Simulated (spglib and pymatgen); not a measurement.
BaZrSe₃ in Pnma

Space group Pnma (No. 62); a = 9.147 Å, b = 4.065 Å, c = 15.110 Å, α = β = γ = 90.00°

| atom | site | symmetry | x | y | z |
|---|---|---|---|---|---|
| Ba | 4c | .m. | 0.4334 | 0.2500 | 0.1744 |
| Zr | 4c | .m. | 0.1638 | 0.2500 | 0.9407 |
| Se | 4c | .m. | 0.1693 | 0.2500 | 0.5049 |
| Se | 4c | .m. | 0.0238 | 0.2500 | 0.1046 |
| Se | 4c | .m. | 0.2142 | 0.7500 | 0.2870 |

### Question
Decompose the zone-centre vibrations into irreducible representations and say which are IR or Raman active.

### Answer
Point group mmm, 20 atoms in the primitive cell, 60 modes. Γ = 10Ag + 5B1g + 10B2g + 5B3g + 5Au + 10B1u + 5B2u + 10B3u. Acoustic: B1u + B2u + B3u. IR active: 9B1u + 4B2u + 9B3u. Raman active: 10Ag + 5B1g + 10B2g + 5B3g. Silent: 5Au. (Labels as in phonopy's character tables, standard setting.)

Coordinates from mp-998427 of the Materials Project (computed, not measured). Analysis: spglib and pymatgen, 0.01 Å.
